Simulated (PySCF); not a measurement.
Gas-phase reaction: 5 SiH2(NH2)2 ⇌ Si(NH2)4 + 6 NH2 + i-Si4H10

Computed with PySCF and rigid-rotor harmonic-oscillator thermochemistry at 1 bar. † marks an energy on the PBE0/def2-TZVP geometry and frequencies; other levels use their own. MP2 and CCSD(T) freeze the core. Open shells (unrestricted): NH2 (multiplicity 2); the rest are closed-shell singlets. B3LYP is the form with VWN-RPA correlation. SiH2(NH2)2, Si(NH2)4: computed as isolated molecules; such fragments, hydroxides, amides, oligomers or adducts are transient or little studied in the gas. MP2 isn't extrapolated to the basis-set limit. CCSD(T) isn't extrapolated to the basis-set limit.

| level | ΔH°(298 K), kJ |
|---|---|
| B3LYP/def2-TZVP† | 1567 |
| CCSD(T)/def2-SVP† | [?] |
| HF/def2-TZVP† | 1186 |
| M06-2X/def2-TZVP† | [?] |
| MP2/def2-SVP† | [?] |
| PBE/def2-TZVP† | 1579 |
| PBE0/def2-TZVP | 1563 |
| LDA/def2-TZVP† | [?] |
| ωB97M-V/def2-TZVP† | 1657 |
| ωB97X-V/def2-TZVP† | 1618 |

**Question.** Complete the blanks.

**Answer.** 
- CCSD(T)/def2-SVP†, ΔH°(298 K), kJ: 1481
- M06-2X/def2-TZVP†, ΔH°(298 K), kJ: 1699
- MP2/def2-SVP†, ΔH°(298 K), kJ: 1616
- LDA/def2-TZVP†, ΔH°(298 K), kJ: 1913
